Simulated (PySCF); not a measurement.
CH2ClFOSi, SMILES O=C[Si@H](F)Cl. Atoms are numbered in the order given.

```xyz
7

O      2.4636    -0.6886    -0.0531
C      1.5545    -0.0555    -0.5372
Si    -0.2635    -0.4758    -0.0838
F     -1.1444    -0.5258    -1.4449
Cl    -0.9664     1.0703     1.0843
H      1.7568     0.8070    -1.2326
H     -0.3743    -1.7665     0.6243
```

Geometry optimised at B3LYP-D3(BJ)/def2-SVP. The structure was generated by enumeration; whether it is a known compound was not checked. The values are those of a single conformer.

The numbers are results of PBE/def2-TZVP (PySCF), not measurements.

ESP charges are fitted to the potential on shells at 1.4 to 2.0 van der Waals radii. Atomic charges (e):

```
atom  Löwdin  ESP fit  meta-Löwdin    IAO  Mulliken
----  ------  -------  -----------  -----  --------
O1      0.16    -0.36        -0.31  -0.32     -0.19
C2     -0.40     0.35         0.03  -0.03         ?
Si3    -0.12     0.25         1.00   1.14      0.57
F4      0.02    -0.18        -0.47  -0.51     -0.27
Cl5     0.26    -0.10        -0.25  -0.28         ?
H6      0.11     0.01         0.08   0.11      0.09
H7     -0.03     0.02        -0.08  -0.12         ?
```

Question: Fill in the missing entries. (The exact figures need the calculation; the answer reports its results.)

Answer: 
- C2, Mulliken: 0.00
- Cl5, Mulliken: -0.19
- H7, Mulliken: -0.01

Question: Give the Mayer and Wiberg (Löwdin basis) orders of the bonds. (The exact figures need the calculation; the answer reports its results.)

Answer: 
| bond | Mayer | Wiberg |
|---|---|---|
| O1–C2 | 2.06 | 2.82 |
| C2–Si3 | 0.91 | 1.08 |
| Si3–F4 | 1.15 | 1.74 |
| Si3–Cl5 | 1.20 | 1.87 |
| C2–H6 | 0.87 | 0.89 |
| Si3–H7 | 0.92 | 0.92 |
